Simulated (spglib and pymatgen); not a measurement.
BaZnP2O7 in P-1

```cif
data_Ba2O14P4Zn2
_chemical_formula_sum 'Ba2 Zn2 P4 O14'
_space_group_name_H-M_alt 'P-1'
_space_group_IT_number 2
_space_group_name_Hall '-P 1'
_cell_length_a 5.38061
_cell_length_b 7.59433
_cell_length_c 7.68512
_cell_angle_alpha 102.731
_cell_angle_beta 93.118
_cell_angle_gamma 94.002
loop_
_atom_site_label
_atom_site_type_symbol
_atom_site_symmetry_multiplicity
_atom_site_Wyckoff_symbol
_atom_site_fract_x
_atom_site_fract_y
_atom_site_fract_z
_atom_site_occupancy
Ba1 Ba 2 i 0.19980 0.27980 0.43450 1
Zn1 Zn 2 i 0.20220 0.11040 0.89390 1
P1 P 2 i 0.70470 0.30560 0.10390 1
P2 P 2 i 0.29830 0.76760 0.28180 1
O1 O 2 i 0.21130 0.53360 0.74770 1
O2 O 2 i 0.43000 0.23160 0.10590 1
O3 O 2 i 0.29550 0.65000 0.41840 1
O4 O 2 i 0.26850 0.63240 0.08420 1
O5 O 2 i 0.45280 0.11540 0.70320 1
O6 O 2 i 0.07220 0.88460 0.29600 1
O7 O 2 i 0.88480 0.15110 0.09740 1
```

**Question.** Decompose the zone-centre vibrations into irreducible representations and say which are IR or Raman active.

**Answer.** Point group -1, 22 atoms in the primitive cell, 66 modes. Γ = 33Ag + 33Au. Acoustic: 3Au. IR active: 30Au. Raman active: 33Ag. Silent: none. (Labels as in phonopy's character tables, standard setting.)

Coordinates from mp-14345 of the Materials Project (computed, not measured). Worked out with spglib and pymatgen to 0.01 Å.
